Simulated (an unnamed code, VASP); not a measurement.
# HfGe: VASP beside the unnamed code

One calculation is typed for both programs; each brings its own data sets and cutoff. How far apart do they land? The cell is generated by rule, not measured, and may not be a known phase. The cell comes out of the VASP series on this material, whose earlier steps may have relaxed, scaled or displaced it; both programs get it as it stands.

Method: plane waves, with VASP 6.6.1 beside it; single point at B3LYP with D4, in the unnamed code.

### Step 1. The structure

The structure is hexagonal, space group P-6m2 (No. 187). The conventional cell has a = 4.507 Å, b = 4.507 Å, c = 2.853 Å, α = 90.00°, β = 90.00°, γ = 120.00°. Nearest to Hf lie 3 Ge at 2.60 Å and 2 Hf at 2.85 Å. Nearest to Ge lie 3 Hf at 2.60 Å and 2 Ge at 2.85 Å. Farther neighbours are not listed.

### Step 2. The unnamed code: single point, B3LYP with D4

The unnamed code runs on its default PAW (the set named soft_2) files.

With cell and atoms fixed, the geometry can't cause a difference; cores, projectors, grids and the points listed under the comparison can.

File input.yaml:

```yaml
crystal:
  lattice:
    - [4.5074885916, 1.1e-09, 0.0]
    - [-2.2537442892, 3.9035996155, 0.0]
    - [0.0, 0.0, 2.8525744466]
  atoms:
    - { symbol: Hf, position: [0.0, 0.0, 0.5], spin: 0.5 }
    - { symbol: Ge, position: [0.33333333, 0.66666667, 0.5] }
hamiltonian:
  xc: b3lyp
  pseudopotentials: { kind: paw }
  dispersion: d4
magnetization:
  spin_polarized: true
kpoints:
  mp_grid: { grid: [4, 4, 5] }
scf:
  occupations: { method: fermi_dirac, width: 0.05 }
  n_extra_bands: 4
output:
  forces: true
  stress: true
  eigenvalues: true
  write_density: true
  write_potential: true
  elf: true
  volumetric_format: npy
```

Command:

```bash
> dft run input.yaml --threads 4 --pin off --max-ram 9216MiB --backend cpu --events-out ev --progress --plain --runs-dir out
```

Numbers of over 12 decimals in the logs are rounded to 6 here.

Output:

```text
Warning: the atoms were moved onto the symmetric positions of the space group found under crystal.symmetry.tolerance 1.0e-5 (fractional; no operation is sought that the atoms, as they stand in a round, miss by more than twice it, and no atom is moved by as much as it), and the run uses the moved positions. Before a round's move an operation carried an atom to 2.25e-8 Å from where it should land, the largest such dist [...]
Warning: the band count 24 (scf.n_extra_bands) hosts the net moment |M| = 0.5000 μB (N_el = 40) but caps the reachable moment at 2·n_bands − N_el = 8.0000 μB, below the 25 bands that the automatic rule leaves for it — a moment growing past the seed, or the majority channel's smearing tail, pins there with fewer empty majority states than that count leaves; raise or omit scf.n_extra_bands unless the cap is intended
Warning: output.stress: scf.convergence.dr2_threshold = 1e-7 eV (the SCF's general default) is looser than the 2e-10 eV advised for a printed stress (1e-10 eV for each atom of the cell: 2). What an SCF threshold leaves in a stress goes as its square root, and in the free energy as the threshold itself, and one threshold admits the most on a small cell: [figures from the program's tests cut] Set scf.convergence.dr2_threshold to 2e-10 eV or tighter. The threshold is an SCF's pass mark: one that does not reach it within its budget of iterations ends unconverged, or closes short of it on a stop that the run arms, and scf.convergence.dr2_threshold's page says what that costs each kind of run
Warning: output.stress: scf.exx.energy_threshold = 1e-6 eV is looser than the 2e-8 eV advised for a stress under a hybrid functional (1e-8 eV for each atom of the cell: 2). Every SCF of the exchange loop can meet its threshold on dr2 while the loop round them stops early: no threshold on dr2 bounds what that leaves in the stress. Set scf.exx.energy_threshold to 2e-8 eV or tighter. The threshold is the loop's pass mark: a loop that does not reach it within its budget of cycles ends unconverged, and scf.exx.energy_threshold's page has the law
scf.n_extra_bands = 4 over 20 filled bands (N_el = 40.0): the run solves 24 bands
Engine: dft, aarch64-unknown-linux-gnu
Pseudopotentials: kind: paw
Pseudopotential: Hf, paw, valence charge 26, recommended cutoff 420 eV (normal), Hf.paw
Pseudopotential: Ge, paw, valence charge 14, recommended cutoff 420 eV (normal), Ge.paw
Functional definition: B3LYP
  parameter a0 = 0.2
  parameter ax = 0.72
  parameter ac = 0.81
  exchange = (1 - a0 - ax)*slater_x + ax*b88_x + a0*exact_x
  correlation = (1 - ac)*vwn_rpa_c + ac*lyp_c
Crystal: 2 atoms, lattice volume = 50.192 Å³
Basis set: ecut = 420 eV, 963 PW (Γ), exchange–correlation on 64×64×40 points (8 copies of the dense FFT grid, shifted against one another)
Bands: 24, of which v1, the nominal top of the filled ones, is band 20 counted from 1 (19 counted from 0)
Symmetry: 12 space group operations
Space group: P-6m2 (ITA 187), of the structure as read, at distance tolerance 3.7e-5 Å
Magnetic group: BNS 187.209 (UNI 1439), of the structure as read, at distance tolerance 3.7e-5 Å
k-points: 12 of 80 (time reversal used)
Non-local potential: Hf, projectors of the file, l = 0: 3, l = 1: 2, l = 2: 2, l = 3: 3
Non-local potential: Ge, projectors of the file, l = 0: 2, l = 1: 2, l = 2: 3, l = 3: 1
PAW form: soft (Blöchl's): semilocal exchange-correlation on the pseudo side does not see the compensation charge
PAW frozen core: Hf, regenerated for the run's functional, and the local potential with it (the file was generated under x = pbe(κ = 0.804, μ = 0.219515), c = pbe(β = 0.066725))
PAW frozen core: Ge, regenerated for the run's functional, and the local potential with it (the file was generated under x = pbe(κ = 0.804, μ = 0.219515), c = pbe(β = 0.066725))
PAW one-centre angular grid: Hf, 590 points (default); XC on 64 Gauss nodes
PAW one-centre angular grid: Ge, 590 points (default); XC on 64 Gauss nodes
Initial density: superposition of atomic densities (chi_scale 0.1, normalization cell)
Starting moments: Σ|m| = 0.5 μB on 1 of 2 sites
Initial wavefunctions: pseudopotential atomic-orbital guess
Functional: x = 0.1 slater + 0.9 b88, c = 0.19 vwn_rpa + 0.81 lyp, warm-up for x = 0.08 slater + 0.72 b88 + 0.2 exact, c = 0.19 vwn_rpa + 0.81 lyp
iter 1 solved again at ethr=2.21e-3 eV; its pass at ethr=1.00e-1 eV (dr2=8.82e-1 eV) is discarded
SCF iter   1: F=—  HF=-20037.889698 eV  |F-HF|=—  |Δ(HF+E_count)|=         —  Δρ=3.32e-2 (↑3.32e-2 ↓2.56e-2)  dr2=8.97e-1  dr2_m=2.15e-1  M=0.081 μB ∫|m|=0.093 μB  β_m=0.30  ethr=2.21e-3  ⟨swp⟩=5.9  Hψ=2852  notcnv=0
preconditioner: auto → none  [metal: Δε(μ)=0.078 eV  Ē_g=18.577 eV  σ=0.050 eV  W_gap=0.37  n_scr=8 (ndim 8)  ℏωp=32.3 eV  f_vac=0.046  D(μ)=1.76/eV (n_scr^D=8)  sad-step TF]
SCF iter   2: F=—  HF=-20037.832839 eV  |F-HF|=—  |Δ(HF+E_count)|=   5.69e-2  Δρ=2.45e-2 (↑2.45e-2 ↓1.95e-2)  dr2=6.01e-1  dr2_m=1.07e-1  M=0.078 μB ∫|m|=0.088 μB  β_m=0.30  ethr=2.21e-3  ⟨swp⟩=2.0  Hψ=1152  notcnv=0
iter 3 solved again at ethr=5.98e-5 eV; its pass at ethr=1.50e-3 eV (dr2=2.39e-2 eV) is discarded
[...]
SCF 3 stopped early in 4 iterations: F = -20037.214942 eV  dr2 = 4.25e-4
hybrid outer 2: dexx = +7.275e-3 eV, tail = 6.75e-3 eV, Δε = 5.20e-1 eV (about 9.13e-2 eV left of the loop's levels)
Frozen-core exchange: fock
[...]
preconditioner: auto → none  [insulator: Δε(μ)=1.092 eV  Ē_g=21.775 eV  σ=0.050 eV  W_gap=1.00  n_scr=8 (ndim 8)  ℏωp=32.3 eV  f_vac=0.106  D(μ)=0.00/eV (n_scr^D=0)]
[...]
SCF iter   3: F=—  HF=-20037.215366 eV  |F-HF|=—  |Δ(HF+E_count)|=   1.43e-6  Δρ=2.90e-5 (↑2.90e-5 ↓2.26e-5)  dr2=3.38e-5  dr2_m=2.15e-7  M=0.000 μB ∫|m|=0.005 μB  β_m=0.52  ethr=1.16e-8  ⟨swp⟩=3.7  Hψ=1214  notcnv=0
SCF iter   4: F=—  HF=-20037.215613 eV  |F-HF|=—  |Δ(HF+E_count)|=   2.47e-4  Δρ=6.21e-5 (↑6.21e-5 ↓5.78e-5)  dr2=6.81e-6  dr2_m=7.60e-7  M=0.000 μB ∫|m|=0.003 μB  β_m=0.52  ethr=2.98e-9  ⟨swp⟩=4.8  Hψ=1688  notcnv=0
SCF iter   5: F=—  HF=-20037.215613 eV  |F-HF|=—  |Δ(HF+E_count)|=   1.12e-7  Δρ=9.45e-6 (↑9.17e-6 ↓9.45e-6)  dr2=4.05e-6  dr2_m=1.58e-8  M=0.000 μB ∫|m|=0.003 μB  β_m=0.70  ethr=2.98e-9  ⟨swp⟩=3.2  Hψ=1162  notcnv=0
SCF iter   6: F=—  HF=-20037.215626 eV  |F-HF|=—  |Δ(HF+E_count)|=   1.33e-5  Δρ=2.73e-5 (↑2.73e-5 ↓2.16e-5)  dr2=1.13e-6  dr2_m=1.47e-7  M=0.000 μB ∫|m|=0.001 μB  β_m=0.70  ethr=1.33e-10  ⟨swp⟩=5.0  Hψ=2061  notcnv=0
SCF iter   7: F=—  HF=-20037.215627 eV  |F-HF|=—  |Δ(HF+E_count)|=   3.98e-8  Δρ=1.86e-6 (↑1.55e-6 ↓1.86e-6)  dr2=6.79e-7  dr2_m=1.27e-9  M=0.000 μB ∫|m|=0.001 μB  β_m=0.82  ethr=1.33e-10  ⟨swp⟩=4.1  Hψ=1326  notcnv=0
Mixer restart at iter 7: flushing history
SCF iter   8: F=-20037.215629 eV  HF=-20037.215629 eV  |F-HF|=1.30e-9  |Δ(HF+E_count)|=   2.18e-6  Δρ=1.23e-5 (↑1.23e-5 ↓8.16e-6)  dr2=1.96e-7  dr2_m=3.01e-8  M=0.000 μB ∫|m|=0.001 μB  ethr=1.13e-12 (applied; sched 1.00e-12)  ⟨swp⟩=6.2  Hψ=2382  notcnv=0
SCF 4 stopped early in 8 iterations: F = -20037.215629 eV  dr2 = 1.96e-7
hybrid outer 3: dexx = +1.483e-4 eV, tail = 2.77e-6 eV, Δε = 2.92e-2 eV (about 2.53e-3 eV left of the loop's levels)
Frozen-core exchange: fock
SCF iter   1: F=—  HF=-20037.215630 eV  |F-HF|=—  |Δ(HF+E_count)|=         —  Δρ=6.74e-6 (↑6.74e-6 ↓5.70e-6)  dr2=3.37e-8  dr2_m=1.21e-8  M=0.000 μB ∫|m|=0.000 μB  β_m=0.30  ethr=3.46e-8  ⟨swp⟩=3.3  Hψ=1190  notcnv=0
preconditioner: auto → none  [insulator: Δε(μ)=1.110 eV  Ē_g=21.775 eV  σ=0.050 eV  W_gap=1.00  n_scr=8 (ndim 8)  ℏωp=32.3 eV  f_vac=0.108  D(μ)=0.00/eV (n_scr^D=0)]
SCF iter   2: F=—  HF=-20037.215630 eV  |F-HF|=—  |Δ(HF+E_count)|=   8.54e-8  Δρ=7.07e-6 (↑7.07e-6 ↓5.66e-6)  dr2=1.66e-8  dr2_m=1.35e-8  M=0.000 μB ∫|m|=0.000 μB  β_m=0.54  ethr=3.62e-11  ⟨swp⟩=4.6  Hψ=1619  notcnv=0
SCF iter   3: F=-20037.215630 eV  HF=-20037.215630 eV  |F-HF|=3.82e-9  |Δ(HF+E_count)|=   3.50e-8  Δρ=3.21e-6 (↑3.21e-6 ↓2.46e-6)  dr2=1.22e-9  dr2_m=3.46e-9  M=0.000 μB ∫|m|=0.000 μB  ethr=3.14e-11  ⟨swp⟩=4.5  Hψ=1251  notcnv=0  defer=1
SCF 5 converged in 3 iterations: F = -20037.215630 eV  dr2 = 1.22e-9
  Residual-converged pass: ⟨swp⟩=3.0  Hψ=1235  notcnv=0  max |occ|·‖R‖ = 2.3e-6 eV (tolerance 2.4e-6 eV)  dr2=1.20e-9  dr2_m=3.48e-9  dr2_onsite=3.85e-10  max |Δocc| = 3.2e-14
hybrid outer 4: dexx = +1.750e-7 eV, tail = 1.26e-8 eV, Δε = 7.65e-4 eV (about 1.27e-4 eV left of the loop's levels)
WARN: the starting moments were not kept: the SCF closed with an absolute magnetisation of 7.8e-5 μB, where they sum to 0.5 μB in size (1 site). That is at most 0.1 of that sum. Measured as dr2_m measures the in/out step, that magnetisation stands 5.1e-10 eV from none, at or under the dr2_threshold of 1.0e-7 eV: it is no larger than a step whose dr2_m would equal this threshold. The system may hold no moment; this SC [...]
this state was not tested for a lower state beside it, because the functional holds exact exchange (a hybrid, or Hartree-Fock), whose exchange loop this test does not read (fock_operator); the stability check (scf.self_checks: high) cannot read this state: a pseudopotential is PAW: the check reads norm-conserving sets alone
hybrid SCF converged: 4 outer / 22 inner (+18 warm-up), last move |dexx| = 1.75e-7 eV, tail = 1.26e-8 eV
Magnetization: 0.0000 μB (20.0000 up, 20.0000 down)
Absolute magnetization: 0.0001 μB (∫|ρ↑−ρ↓|, with the PAW one-centre terms)
Spin contamination: 0.0000 ħ² per cell (⟨S²⟩ above its minimum at these occupations)
Per-site moments (μB) at R_I (Å): [(1.0125158212470528e-5, 1.073490), (-2.0238977763982493e-5, 1.073490)]
Free energy (F): -20037.215630 eV
Frozen-core exchange: fock
Harris-Foulkes:  -20037.215630 eV  (|F-HF|=3.82e-9)
Internal energy: -20037.215624 eV  (E = F + TS)
E sigma→0 (E₀):  -20037.215627 eV
Entropy (-TS):   -0.000006 eV (-0.003 meV/atom)
Fermi energy:    12.456173 eV
--- Per-component energies (eV) ---
  E_band       = -348.698005
  E_kinetic    = 536.472509
  E_local      = -8859.020503  (includes V_loc(G=0)·N_el)
  E_nonlocal   = -840.382583
  E_hartree    = 4059.639408
  E_xc         = -306.293585
  E_vxc        = -267.311793  (∫ρ·V_xc dr)
  E_exx        = -148.415343  (= α·E_x^exact, valence–valence)
  E_paw        = -8879.747050  (= ΣΔE_a)
  E_vpaw       = 1259.095409  (= ΣTr[D̂ρ^β])
  E_aug_tail   = 0.000315  (compensation charges beyond the density's cutoff)
  E_ewald      = -5599.774121
  E_disp       = -0.726651  (pairwise vdW)
  E_core_change = 1.031981  (= ΣΔE_core)
  E_smearing   = -0.000006  (= −TS)
  E_closure    = -0.000001  (closes the sum)
  Σ components = -20037.215630   (vs F -20037.215630, Δ=3.64e-12)
--- Forces (eV/Å), atoms counted from 1 ---
  atom   1  Hf     0.00000000     0.00000000     0.00000000
  atom   2  Ge     0.00000000    -0.00000000     0.00000000
  max |Σ_I F_I| component: 7.40e-17 eV/Å
--- Stress (GPa, compression-positive) ---
        7.632272       0.000000       0.000000
        0.000000       7.632272       0.000000
        0.000000       0.000000      10.762499
  P = ⅓ Tr σ = 8.6757 GPa (86.757 kbar)
--- Band table (eV; the first three rows and the last of 24) ---
  k-point 0 ↑: bands = [... 16 lower, 0.7106, 8.9417, 8.9417, 9.5341, 15.3259, 17.4229, 17.4229, 18.1443]
  k-point 1 ↑: bands = [... 16 lower, 1.4819, 9.4802, 9.4802, 11.2243, 15.0907, 15.0907, 15.3959, 16.9932]
  k-point 2 ↑: bands = [... 16 lower, 3.4348, 9.3087, 10.6682, 10.6682, 13.1023, 13.1023, 17.5994, 18.5956]
  k-point 11 ↓: bands = [... 16 lower, 4.3075, 8.9895, 10.0571, 11.1618, 13.3462, 14.6276, 15.0524, 16.5405]
```

Wall time 29 s (4 threads of Arm Neoverse V1, shared host); peak memory 0.98 GiB; 1.7 min of CPU time.

The run ends at a pressure of 8.68 GPa.

(Continued in part 2 of 2.)

[Lines on the potential files, build, host, timing and source positions are cut from VASP's logs without a mark.]

[Logs are printed without paths, hosts, clocks, repeated set-up lines and the standing remarks that a program may print on its own settings, such as how far it seeks lower states.]

[Hosts, paths, dates, database ids (printed as entryN), source tags and the programs' standing remarks are cut or masked in the printed files.]
